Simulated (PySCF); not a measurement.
Gas-phase reaction: I2 + 2 C3H8 ⇌ 2 CH3I + 2 C2H5

Computed with PySCF and rigid-rotor harmonic-oscillator thermochemistry at 1 bar. S°(298 K) at PBE0/def2-TZVP differs from the NASA 1993 table for C2H5 (+9 J/mol/K); whether the harmonic model or the table's entry is off was not settled. † marks an energy on the PBE0/def2-TZVP geometry and frequencies; other levels use their own. MP2 freezes the core. Open shells (unrestricted): C2H5 (multiplicity 2); the rest are closed-shell singlets. B3LYP is the form with VWN-RPA correlation. I: scalar-relativistic def2 core potential, no spin-orbit coupling. MP2 isn't extrapolated to the basis-set limit; its ΔH°(298 K) is 437.9 kJ in def2-SVP and 414.1 kJ in def2-TZVPP. The harmonic model lacks anharmonicity and excited electronic states, which grow with temperature; levels with a mode under 35 cm⁻¹ are left out. Internal rotation in C3H8, C2H5 is treated as a harmonic vibration of one conformer, which makes the entropy rough.

```tsv
level	ΔE electronic, kJ	ΔH°(298 K), kJ	ΔS°(298 K), J/K	ΔG°(1600 K), kJ
B3LYP/def2-TZVP†	414	382	223	18
HF/def2-TZVP†	319	287	223	-77
M06-2X/def2-TZVP†	447	415	223	51
MP2/def2-TZVPP†	446	414	223	50
PBE/def2-SVP	449	417	223	52
PBE/def2-TZVP†	430	398	223	34
PBE0/def2-TZVP	430	398	223	34
LDA/def2-TZVP†	509	477	223	113
ωB97M-V/def2-TZVP†	447	415	223	51
ωB97X-V/def2-TZVP†	447	415	223	51
```
ΔH° is lowest at HF/def2-TZVP† and highest at LDA/def2-TZVP†. No reference value is set beside these.
